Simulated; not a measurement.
# Cu(111) / 1 layer Rh(111) / Cu(111): resistance against film thickness

Wanted: interface resistance and thickness dependence for Cu(111) / 1 layer Rh(111) / Cu(111).

Main program and level: unnamed code; plane-wave DFT, PBE, PAW files; ballistic transport by layer matching (Landauer), zero bias; PAW set soft_1, in the first sound run; inputs show where later runs differ.

## (1) The structure

The cell holds 9 atoms: 8 Cu and 1 Rh. Cell: a = 2.556 Å, b = 2.556 Å, c = 19.127 Å, α = 90.0°, β = 90.0°, γ = 120.0°. It derives from Cu and Rh. Regions: lead, 8 atoms (8 Cu); films, 1 atom (1 Rh). The structure is stacked along c, and the current runs across the ab planes.

## (2) With 1 layer

The film is laid into the lead at the lead's in-plane lattice, and the cell closes on the lead's own image. The mesh across the current, 32×32, is finer than the density's, because channels open and close sharply across the zone. Energies from -1 to 1 eV in steps of 0.036 eV cover the slope of the Fermi function at 300 K, so the program can form a conductance.

input.yaml

```yaml
crystal:
  lattice:
    - [2.5561627297, 0.0, 0.0]
    - [-1.2780813649, 2.2137018601, 0.0]
    - [0.0, 0.0, 19.127005172]
  atoms:
    - { symbol: Cu, position: [0.0, 0.0, 0.0545589367] }
    - { symbol: Cu, position: [0.3333333333, 0.6666666667, 0.1636768101] }
    - { symbol: Cu, position: [0.6666666667, 0.3333333333, 0.2727946835] }
    - { symbol: Cu, position: [0.0, 0.0, 0.3819125569] }
    - { symbol: Rh, position: [0.3333333333, 0.6666666667, 0.5] }
    - { symbol: Cu, position: [0.6666666667, 0.3333333333, 0.6180874431] }
    - { symbol: Cu, position: [0.0, 0.0, 0.7272053165] }
    - { symbol: Cu, position: [0.3333333333, 0.6666666667, 0.8363231899] }
    - { symbol: Cu, position: [0.6666666667, 0.3333333333, 0.9454410633] }
kpoints:
  mp_grid: { grid: [17, 17, 2] }
hamiltonian:
  xc: pbe
  pseudopotentials: { kind: paw, paw: { folder: soft_1 } }
scf:
  occupations: { method: fermi_dirac, width: 0.1 }
output:
  transmission: { leads: [[0, 1]], kmesh: [32, 32], e_range: [-1.0, 1.0], de: 0.036 }
  write_potential: true
  write_density: true
  volumetric_format: npy
  elf: true
```

Started as:

```
$ dft run input.yaml --threads 8 --pin off --max-ram 15360MiB --backend cpu --events-out ev --progress --plain --runs-dir out
```

Numbers of over 12 decimals in the logs are rounded to 6 here.

The program printed:

```text
Engine: dft, x86_64-unknown-linux-gnu
Pseudopotentials: kind: paw
Pseudopotential: Cu, paw, valence charge 19, recommended cutoff 420 eV (normal), soft_1/Cu.paw
Pseudopotential: Rh, paw, valence charge 17, recommended cutoff 420 eV (normal), soft_1/Rh.paw
Functional definition: PBE
  parameter kappa = 0.804
  parameter beta = 0.066725
  exchange = pbe_x(kappa = kappa, mu = beta*pi^2/3)
  correlation = pbe_c(beta = beta)
Crystal: 9 atoms, lattice volume = 108.232 Å³
Basis set: ecut = 420 eV, 2169 PW (Γ)
Bands: 102, of which v1, the nominal top of the filled ones, is band 85 counted from 1 (84 counted from 0)
Symmetry: 12 space group operations
Space group: P-3m1 (ITA 164), of the structure as read, at distance tolerance 4.8e-5 Å
k-points: 66 of 578
Non-local potential: Cu, projectors of the file, l = 0: 3, l = 1: 2, l = 2: 3, l = 3: 1
Non-local potential: Rh, projectors of the file, l = 0: 3, l = 1: 2, l = 2: 2, l = 3: 1
PAW form: soft (Blöchl's): semilocal exchange-correlation on the pseudo side does not see the compensation charge
PAW one-centre angular grid: Cu, 590 points (default); XC on 64 Gauss nodes
PAW one-centre angular grid: Rh, 590 points (default); XC on 64 Gauss nodes
Initial density: superposition of atomic densities (chi_scale 0.1, normalization cell, long waves of neutral atoms (reshape's long-wave potential 5.93 eV rms, cloud 2.74 Å wide))
Initial wavefunctions: pseudopotential atomic-orbital guess
Functional: x = pbe(κ = 0.804, μ = 0.219515), c = pbe(β = 0.066725)
SCF iter   1: F=—  HF=-59413.290928 eV  |F-HF|=—  |Δ(HF+E_count)|=         —  Δρ=2.23e-1  dr2=1.44e2  ethr=3.10e-3  ⟨swp⟩=4.5  Hψ=20316  notcnv=0  defer=144
preconditioner: auto → Kerker (q_TF=auto, 2.939 Å⁻¹)  [metal: Δε(μ)=0.032 eV  Ē_g=9.630 eV  σ=0.100 eV  W_gap=0.08  n_scr=46 (ndim 8)  ℏωp=35.2 eV  f_vac=0.000  D(μ)=3.79/eV (n_scr^D=14)]
SCF iter   2: F=—  HF=-59406.122485 eV  |F-HF|=—  |Δ(HF+E_count)|=    7.17e0  Δρ=8.09e-2  dr2=4.13e1  ethr=3.10e-3  ⟨swp⟩=2.1  Hψ=12016  notcnv=0  defer=468
SCF iter   3: F=—  HF=-59404.702896 eV  |F-HF|=—  |Δ(HF+E_count)|=    1.42e0  Δρ=5.88e-2  dr2=3.71e0  ethr=3.10e-3  ⟨swp⟩=2.6  Hψ=12019  notcnv=0  defer=482
SCF iter   4: F=—  HF=-59404.235131 eV  |F-HF|=—  |Δ(HF+E_count)|=   4.68e-1  Δρ=1.42e-2  dr2=6.44e-1  ethr=2.20e-3  ⟨swp⟩=2.3  Hψ=9925  notcnv=0  defer=514
SCF iter   5: F=—  HF=-59404.259855 eV  |F-HF|=—  |Δ(HF+E_count)|=   2.47e-2  Δρ=6.11e-3  dr2=1.94e-1  ethr=3.81e-4  ⟨swp⟩=2.6  Hψ=10824  notcnv=0  defer=518
SCF iter   6: F=—  HF=-59404.265030 eV  |F-HF|=—  |Δ(HF+E_count)|=   5.18e-3  Δρ=1.12e-2  dr2=2.46e-1  ethr=1.15e-4  ⟨swp⟩=2.0  Hψ=9487  notcnv=0  defer=518
SCF iter   7: F=—  HF=-59404.245766 eV  |F-HF|=—  |Δ(HF+E_count)|=   1.93e-2  Δρ=3.50e-3  dr2=6.91e-2  ethr=1.15e-4  ⟨swp⟩=1.4  Hψ=7616  notcnv=0  defer=515
SCF iter   8: F=—  HF=-59404.245198 eV  |F-HF|=—  |Δ(HF+E_count)|=   5.68e-4  Δρ=1.32e-3  dr2=8.49e-3  ethr=4.09e-5  ⟨swp⟩=1.0  Hψ=6464  notcnv=0  defer=515
SCF iter   9: F=—  HF=-59404.245038 eV  |F-HF|=—  |Δ(HF+E_count)|=   1.60e-4  Δρ=1.21e-3  dr2=1.10e-2  ethr=5.02e-6  ⟨swp⟩=1.1  Hψ=6375  notcnv=0  defer=515
SCF iter  10: F=—  HF=-59404.244838 eV  |F-HF|=—  |Δ(HF+E_count)|=   2.00e-4  Δρ=1.82e-4  dr2=1.22e-4  ethr=5.02e-6  ⟨swp⟩=1.0  Hψ=6274  notcnv=0  defer=515
SCF iter  11: F=—  HF=-59404.244844 eV  |F-HF|=—  |Δ(HF+E_count)|=   5.31e-6  Δρ=1.35e-4  dr2=1.00e-4  ethr=7.25e-8  ⟨swp⟩=2.0  Hψ=8548  notcnv=0  defer=515
SCF iter  12: F=—  HF=-59404.244843 eV  |F-HF|=—  |Δ(HF+E_count)|=   8.30e-7  Δρ=3.55e-5  dr2=3.67e-6  ethr=5.93e-8  ⟨swp⟩=1.0  Hψ=6224  notcnv=0  defer=515
SCF iter  13: F=—  HF=-59404.244841 eV  |F-HF|=—  |Δ(HF+E_count)|=   1.60e-6  Δρ=2.02e-5  dr2=1.82e-6  ethr=2.17e-9  ⟨swp⟩=2.2  Hψ=8666  notcnv=0  defer=515
SCF iter  14: F=—  HF=-59404.244841 eV  |F-HF|=—  |Δ(HF+E_count)|=   8.81e-8  Δρ=1.24e-5  dr2=3.14e-7  ethr=1.08e-9  ⟨swp⟩=2.6  Hψ=9418  notcnv=0  defer=515
SCF iter  15: F=-59404.244841 eV  HF=-59404.244841 eV  |F-HF|=1.10e-8  |Δ(HF+E_count)|=   1.43e-8  Δρ=2.89e-6  dr2=1.67e-8  ethr=5.92e-11  ⟨swp⟩=8.0  Hψ=21788  notcnv=0
SCF 1 converged in 15 iterations: F = -59404.244841 eV  dr2 = 1.67e-8
  greatest PAW one-centre occupation: 1.000 electrons in one spin orbital (limit 2), on the Rh atom at site 4 (counted from 0), in its partial waves of l = 0
transmission: 339 of 3264 steps passed
transmission: 659 of 3264 steps passed
[...]
transmission: 3264 of 3264 steps passed
SCF converged after 15 iterations
Free energy (F): -59404.244841 eV
Harris-Foulkes:  -59404.244841 eV  (|F-HF|=1.10e-8)
Internal energy: -59404.111670 eV  (E = F + TS)
E sigma→0 (E₀):  -59404.178255 eV
Entropy (-TS):   -0.133171 eV (-14.797 meV/atom)
Fermi energy:    17.071290 eV
--- Per-component energies (eV) ---
  E_band       = -2995.382784
  E_kinetic    = 2632.944438
  E_local      = -38558.954085  (includes V_loc(G=0)·N_el)
  E_nonlocal   = 7416.952910
  E_hartree    = 16349.108865
  E_xc         = -754.386832
  E_vxc        = -966.816088  (∫ρ·V_xc dr)
  E_paw        = -18122.172531  (= ΣΔE_a)
  E_vpaw       = -6217.744653  (= ΣTr[D̂ρ^β])
  E_aug_tail   = 0.008212  (compensation charges beyond the density's cutoff)
  E_ewald      = -28367.612647
  E_smearing   = -0.133171  (= −TS)
  E_closure    = 0.000000  (closes the sum)
  Σ components = -59404.244841   (vs F -59404.244841, Δ=0.00e0)
--- Band table (eV; the first three rows and the last of 66) ---
  k-point 0: bands = [... 81 lower, 15.2527, 15.3984, 15.3984, 15.4325, 15.4325, 15.5674, 15.7086, 17.3008, ... 13 higher]
  k-point 1: bands = [... 81 lower, 15.2859, 15.2859, 15.3815, 15.3815, 15.4385, 15.4385, 16.1334, 17.3008, ... 13 higher]
  k-point 2: bands = [... 81 lower, 15.2281, 15.2677, 15.4032, 15.4056, 15.4359, 15.9570, 16.1979, 17.2767, ... 13 higher]
  k-point 65: bands = [... 81 lower, 19.7939, 19.8006, 19.9280, 20.2050, 20.4095, 20.9342, 21.0998, 21.5636, ... 13 higher]
--- Transmission ---
  basis      : 55 plane waves across, 32 finite elements along
  points     : 102, standing for a mesh of 32 x 32
  filling    : by the input's occupations and mesh, since the crystals that have channels conduct as metals do. If one of these is a semiconductor, that mesh has misplaced its level
  energies   : 56 from -1.000000 to 0.980000 eV about the Fermi level, 0.036000 eV apart; the leads are filled to 0.000000 eV, and channels, transmission and decay are at 0.008000 eV
  crystal 0  : Cu1, at the sites [0, 1], period 2.0871 Å, over 16.70 Å; its Hamiltonian steps by up to 7.4 meV
    offset         : up to 0.0000 Å between an atom of the period and one for which it stands
    filled         : 19.1 meV over the level at which it is neutral
    channels       : 7.880859e-1 a spin
    conductance    : 1.0812e15 S/m² at 300 K; may be off by some 0.0 % by where its bands' edges are placed, 2.9 % from the k-mesh, 0.1 % from the distance to neutral
    slowest decay  : 0.0485 /Å at (0.0938, 0.0000)
  junction   : crystal 0 to crystal 0, 0.70 to 17.74 Å
    transmission   : 6.075231e-1 a spin
    conductance    : 8.3230e14 S/m² at 300 K (7.8168e14 on every other point, 8.3374e14 on every other energy)
    error estimate : 0.2 % from the energy spacing and 0.0 % from band edges of the leads and from resonances (wavevectors taken as independent; lower de), 4.3 % from the k-mesh, 2.0 % from the steps of its leads' Hamiltonians or their offsets (lay more layers), 1.0 % from the distance to neutral
    resistance     : 2.7657e-4 Ω µm² beyond half of each lead's own
```

Wall time 89 s (8 threads of Intel Xeon at 2.50GHz (Skylake/Cascade Lake), shared host); peak memory 1.1 GiB; 9.6 min of CPU time.

Numbers from this step:

- free energy: -59404.2448 eV
- energy at zero smearing: -59404.1783 eV
- Fermi energy: 17.07 eV
- cell area: 5.659 Å²
- step of the lead's potential: 7.4 meV
- ballistic conductance of the lead: 1.08e15 S/m²
- estimated errors of the lead's conductance: 0, 2.9, 0.1 % (band edges, k-mesh, distance from neutral)
- lead conductance per cell: 0.7896 G₀
- conductance of the junction: 8.32e14 S/m²
- junction conductance per cell: 0.6078 G₀
- estimated errors of the junction's conductance: 0.2, 0, 4.3, 2, 1 % (energy step, band edges, k-mesh, leads' steps, distance from neutral)
- area resistance that the stack adds (contact term taken off, spin by spin): 0.2766 fΩ m²

Per spin. Table of transmission, zone mean by energy, zero at the Fermi level:

```
energy (eV)  transmission, zone mean
     -1.000                    0.451
     -0.928                    0.463
     -0.856                    0.476
     -0.784                    0.487
     -0.712                    0.499
     -0.676                    0.488
     -0.604                    0.504
     -0.532                    0.491
     -0.460                    0.499
     -0.388                    0.547
     -0.316                    0.558
     -0.244                    0.574
     -0.172                    0.589
     -0.100                    0.596
     -0.064                    0.602
     -0.028                    0.579
      0.008                    0.608
      0.080                    0.644
      0.116                    0.653
      0.152                    0.650
      0.224                    0.644
      0.296                    0.633
      0.368                    0.610
      0.440                    0.588
      0.512                    0.600
      0.584                    0.608
      0.620                    0.609
      0.656                    0.609
      0.692                    0.605
      0.764                    0.591
      0.836                    0.566
      0.908                    0.562
      0.980                    0.561
```

Per spin. The open channels, zone mean, lead by energy, zero at the Fermi level:

```
energy (eV)  open channels, zone mean, lead
     -1.000                           0.647
     -0.928                           0.671
     -0.856                           0.677
     -0.784                           0.688
     -0.712                           0.724
     -0.676                           0.724
     -0.604                           0.741
     -0.532                           0.735
     -0.460                           0.741
     -0.388                           0.753
     -0.316                           0.782
     -0.244                           0.794
     -0.172                           0.782
     -0.100                           0.782
     -0.028                           0.788
      0.008                           0.788
      0.080                           0.800
      0.152                           0.835
      0.224                           0.835
      0.296                           0.823
      0.368                           0.823
      0.440                           0.817
      0.512                           0.817
      0.584                           0.829
      0.656                           0.817
      0.692                           0.829
      0.764                           0.847
      0.836                           0.847
      0.908                           0.847
      0.980                           0.841
```

Transmission over k1 and k2. At 0.0080 eV from the Fermi level.

Ten even steps from '0' (0.00) to '9' (1.00), each cell a mean:
```
99994888888884999989000000000068
99999999999999999999000000000003
24999999999999999994200000000000
48999997854445879999862000000000
48999969988889999799997400000000
48999959989999988986999862000000
48999919986532356898389997300000
28999909993421123369945999850000
74999929991210000123997599992766
99999969992200000001279988999998
99999989986410000000247898999999
99999997898621000000023999699999
99995999859971100000021999499995
20000799993799432101232999099997
40000168999549965321245999099998
40000003789985998888898899399998
40000000268999879999999999699998
40000000004799999785333577999998
20000000000256999999999999999995
70000000000008999999999999999998
99300000000009999996888888896999
99960222222209999997355555551999
```
Columns: k1 (b1) from -0.5 to 0.469; rows upwards: k2 (b2) from -0.5 to 0.469.

Open channels over k1 and k2. At 0.0080 eV from the Fermi level.

Ten even steps from '0' (0.00) to '9' (1.00), each cell a mean:
```
99999999999999999999600000000669
99999999999999999999600000000009
99999999999999999999920000000000
99999999999999999999995000000000
99999999999999999999999810000000
99999999999999999999999994000000
99999999999999999999999999810000
99999999999999999999999999994404
99999999999992222999999999999979
99999999999990000069999999999999
99999999999990000003999999999999
99999999999999300000999999999999
99999999999999960000999999999999
97077999999999999999999999999999
90000499999999999999999999999999
90000018999999999999999999999999
90000000499999999999999999999999
90000000018999999999999999999999
90000000000599999999999999999999
97000000000099999999999999999999
99330000000039999999999999999999
99996666666699999999999999999999
```
Columns: k1 (b1) from -0.5 to 0.469; rows upwards: k2 (b2) from -0.5 to 0.469.

Valence density in the ca plane at fractional y = 0.667, with atoms of Cu and Rh within 0.2 Å of it. It is the smooth field of the valence electrons, not physical close to the nuclei.

Ten steps, logarithmic in the rise over the least value, from '0' (0 e/Å³) to '9' (47 e/Å³), each cell a mean:
```
12210000000012200022100011100012210012200000
12210000000012200022100011100012210012100000
01100012100011100011100123210011100011100012
00000146620000000000000255530000000000000256
00000169841000000000001367641000000000000489
00000169841000000000001367641000000000000489
00000146620000000000000255530000000000000256
01100012210001100011100123310001100011100022
```
Columns run along c (16.0 Å, from fractional 0.02 to 0.86 of the cell), rows up along a (2.6 Å). Atoms in or near the plane, at fractional coordinates: Cu at (0.16, 0.33), Rh at (0.50, 0.33), Cu at (0.84, 0.33).

Electrostatic potential energy in the ca plane at fractional y = 0.667, with atoms of Cu and Rh within 0.2 Å of it. With pseudopotentials it is smooth inside the atoms' cores, unlike the true potential.

Values in eV, 5 rows by 16 columns, each cell a mean:
```
 -1  12  16  17   4   7   6   4  17  13  17  -3  14  -2  13  16
  7  14   5  11   9  11  11  11  10  -5  16   5  16   7  15   4
 17  16 -30 -11  17  18  18  18 -10 -44  11  17  19  17  15 -34
 18  16 -35 -15  18  19  18  18 -13 -47  10  18  19  18  15 -40
 11  15  -5   5  13  15  14  13   5 -19  15  11  17  10  15  -7
```
Columns run along c (16.0 Å, from fractional 0.02 to 0.86 of the cell; values clipped at the 3rd and 97th percentile), rows up along a (2.6 Å). Atoms in or near the plane, at fractional coordinates: Cu at (0.16, 0.33), Rh at (0.50, 0.33), Cu at (0.84, 0.33).

ELF in the ca plane at fractional y = 0.667, with atoms of Cu and Rh within 0.2 Å of it. It is the smooth field of the valence electrons, not physical close to the nuclei.

Ten even steps from '0' (0.15) to '9' (0.74), each cell a mean:
```
00000110011000001000001111111000000000001100
00000110011000001000001111111000001000001100
00001000001000001000001134311000001000001000
00011001000110011000011378741100001100010001
11121006400121111111111589951111111111220037
11121007400121111111111589961121111111220038
00011001000110011000011378741100001100010001
00001000001000001000001134411000001000001000
```
Columns run along c (16.0 Å, from fractional 0.02 to 0.86 of the cell), rows up along a (2.6 Å). Atoms in or near the plane, at fractional coordinates: Cu at (0.16, 0.33), Rh at (0.50, 0.33), Cu at (0.84, 0.33).

The lead's potential steps by 7.4 meV from period to period, small in itself. The program estimates the junction's conductance to 4.3 % from the k-mesh, 1 % from the leads' distance from neutral and 2 % from their steps.

By hand: 1/G − 1/G_lead = 1/0.8323 − 1/1.081 = 0.277 fΩ m² with G in 10¹⁵ S/m².

[end of part 1 of 4]

[Logs are printed without paths, hosts, clocks, repeated set-up lines and the standing remarks that a program may print on its own settings, such as how far it seeks lower states.]

[Hosts, paths, dates, database ids (printed as entryN), source tags and the programs' standing remarks are cut or masked in the printed files.]
